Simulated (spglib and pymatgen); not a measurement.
Cs2Sb2Pt in Cmcm

Space group Cmcm (No. 63); a = 7.652 Å, b = 15.030 Å, c = 7.011 Å, α = β = γ = 90.00°

```
atom  site  symmetry       x       y       z
----  ----  --------  ------  ------  ------
Cs      4c       m2m  0.0000  0.6031  0.2500
Cs      4c       m2m  0.0000  0.1976  0.2500
Sb      8g       ..m  0.3163  0.4040  0.2500
Pt      4a     2/m..  0.0000  0.0000  0.0000
```

In the conventional cell, repeated periodically, the Pt atom at (0.0000, 0.0000, 0.0000) of the first cell is replaced by Sc; no atom relaxes.

What space group results, and how do the sites split?

Monoclinic, point group 2/m (order 4, from 8), Pearson symbol mP20. (No energy is implied.) Sites in one of the equivalent settings:

Space group P2/m (No. 10); a = 7.011 Å, b = 7.652 Å, c = 15.030 Å, α = 90.00°, β = 90.00°, γ = 90.00°

```tsv
atom	site	symmetry	x	y	z
Cs	2m	m	0.2500	0.0000	0.6031
Cs	2n	m	0.2500	0.5000	0.1031
Cs	2n	m	0.2500	0.5000	0.6976
Cs	2m	m	0.2500	0.0000	0.1976
Sb	4o	1	0.7500	0.1837	0.0960
Sb	4o	1	0.2500	0.3163	0.4040
Sc	1a	2/m	0.0000	0.0000	0.0000
Pt	1d	2/m	0.5000	0.0000	0.0000
Pt	1f	2/m	0.0000	0.5000	0.5000
Pt	1h	2/m	0.5000	0.5000	0.5000
```

The structure is the DFT-relaxed one (GGA, GGA+U or r2SCAN) of Materials Project entry mp-1080614. By spglib and pymatgen, symprec 0.01 Å.
